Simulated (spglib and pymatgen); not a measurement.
Space group Immm (No. 71); a = 4.293 Å, b = 6.118 Å, c = 12.985 Å, α = 90.00°, β = 90.00°, γ = 90.00°

```
atom  site  symmetry       x       y       z
----  ----  --------  ------  ------  ------
Ce      2a       mmm  0.0000  0.0000  0.0000
Ce      4i       mm2  0.0000  0.0000  0.3223
Sb      2d       mmm  0.0000  0.5000  0.0000
As      4j       mm2  0.5000  0.0000  0.1624
```

Task: Generate every atomic position in the conventional cell.

Result: 12 atoms, in fractional coordinates:

```tsv
atom	x	y	z
Ce	0.0000	0.0000	0.0000
Ce	0.5000	0.5000	0.5000
Ce	0.0000	0.0000	0.3223
Ce	0.0000	0.0000	0.6777
Ce	0.5000	0.5000	0.1777
Ce	0.5000	0.5000	0.8223
Sb	0.0000	0.5000	0.0000
Sb	0.5000	0.0000	0.5000
As	0.0000	0.5000	0.3376
As	0.0000	0.5000	0.6624
As	0.5000	0.0000	0.1624
As	0.5000	0.0000	0.8376
```

The structure is the DFT-relaxed one (GGA, GGA+U or r2SCAN) of Materials Project entry mp-1226836. By spglib and pymatgen, symprec 0.01 Å.
